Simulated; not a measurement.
The band gap in a series of structures.

Cell A: BiIrO3 (P4mm), 5 atoms in the cell; this is a structure built by hand that this text hasn't matched to a measured one; spin state with PBE: run without spin, k-point mesh 8×8×8 on the run's own vectors.
```
CELL_PARAMETERS angstrom
      3.98724     0.00000     0.00000
      0.00000     3.98724     0.00000
      0.00000     0.00000     4.17092
ATOMIC_POSITIONS crystal
  Ir 0.50000 0.50000 0.44227
  Bi 0.00000 0.00000 0.02116
  O  0.50000 0.50000 0.93833
  O  0.50000 0.00000 0.35212
  O  0.00000 0.50000 0.35212
```

Cell B: BiIrO3 (R3c), 10 atoms in the cell; this is a structure built by hand that this text hasn't matched to a measured one; spin state with PBE: run without spin, k-point mesh 8×8×8 on the run's own vectors.
```xyz
10
Lattice="-2.9212 5.0597 0.0000 -5.8424 0.0000 0.0000 -2.9212 1.6866 4.2608" Properties=species:S:1:pos:R:3 pbc="T T T"
Bi    -2.9212     1.6866     0.7769
Bi    -8.7637     5.0597     2.9073
Ir    -2.9212     1.6866     3.9891
Ir    -5.8424     3.3731     1.8587
O     -6.3958     4.8832     3.1680
O     -4.2580     3.0974     3.1680
O     -6.8735     2.1388     3.1680
O     -4.5057     4.7839     1.0376
O     -5.2890     1.5101     1.0376
O     -7.7326     3.8254     1.0376
```

All numbers come from an electronic-structure code, plane waves with PAW, the program's default PAW set, cutoff 500 eV. The structures are at rest with PBE; other levels are single points on them. Neutral cells; Fermi-Dirac smearing of at most 0.05 eV in the solids, energies taken to zero width. The lattices are those relaxed with PBE, so at other levels the solids can be strained. No structure search was made; lower ones may exist. The runs are scalar-relativistic, without spin-orbit coupling. The d electrons get no Hubbard U. A dispersion term ran beside these levels; it doesn't touch the electrons. Gaps are highest filled to lowest empty Kohn-Sham level on the run's k-point mesh, states of defects and surfaces included; edges off the mesh make the true gap smaller, and under 0.08 eV counts as none; a gap is called direct where the least direct separation is within 0.02 eV of it.

### Question
What does r2SCAN give for the band gap of each cell (eV)?

### Answer
```json
[
 {"system": "A", "r2SCAN": "none"},
 {"system": "B", "r2SCAN": "1.09 (indirect)"}
]
```

With r2SCAN the value of B exceeds that of A by 1.09 eV.
